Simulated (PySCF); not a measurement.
Gas-phase reaction: 2 InF + 3 H2 = 2 InH3 + 2 F

Computed with PySCF (xtb for GFN2) and rigid-rotor harmonic-oscillator thermochemistry at 1 bar. † marks an energy on the PBE0/def2-TZVP geometry and frequencies; other levels use their own. MP2 freezes the core. Open shells (unrestricted): F (multiplicity 2, electronic degeneracy 6); the rest are closed-shell singlets. GFN2 has no spin-polarisation term. Spin-orbit splitting is ignored; it lowers the true energy and changes the entropy of F. B3LYP is the form with VWN-RPA correlation. In: scalar-relativistic def2 core potential, no spin-orbit coupling. InH3: computed as isolated molecules; such fragments, hydroxides, amides, oligomers or adducts are transient or little studied in the gas. MP2 isn't extrapolated to the basis-set limit; its ΔH°(298 K) is 929.0 kJ in def2-SVP and 1031.4 kJ in def2-TZVPP. The harmonic model lacks anharmonicity and excited electronic states, which grow with temperature; levels with a mode under 35 cm⁻¹ are left out.

ΔH° and ΔS° at 298 K: B3LYP/def2-TZVP† 1005 kJ, -85 J/K; GFN2-xTB 1163 kJ, -91 J/K; HF/def2-TZVP† 671 kJ, -85 J/K; M06-2X/def2-TZVP† 1003 kJ, -85 J/K; MP2/def2-SVP† 929 kJ, -85 J/K; PBE/def2-TZVP† 1029 kJ, -85 J/K.

Q: With the heat capacities included, give log10 K (1 bar) at 800, 1000, 1400, 1600, 2000 K from B3LYP/def2-TZVP†, GFN2-xTB, HF/def2-TZVP†, M06-2X/def2-TZVP†, MP2/def2-SVP†, PBE/def2-TZVP†.

A: 
| T (K) | B3LYP/def2-TZVP† | GFN2-xTB | HF/def2-TZVP† | M06-2X/def2-TZVP† | MP2/def2-SVP† | PBE/def2-TZVP† |
|---|---|---|---|---|---|---|
| 800 | -70.2 | -80.9 | -48.4 | -70.1 | -65.3 | -71.8 |
| 1000 | -57.1 | -65.6 | -39.7 | -57.0 | -53.1 | -58.4 |
| 1400 | -42.0 | -48.1 | -29.5 | -42.0 | -39.2 | -42.9 |
| 1600 | -37.2 | -42.6 | -26.4 | -37.2 | -34.8 | -38.1 |
| 2000 | -30.5 | -34.9 | -21.8 | -30.5 | -28.6 | -31.2 |
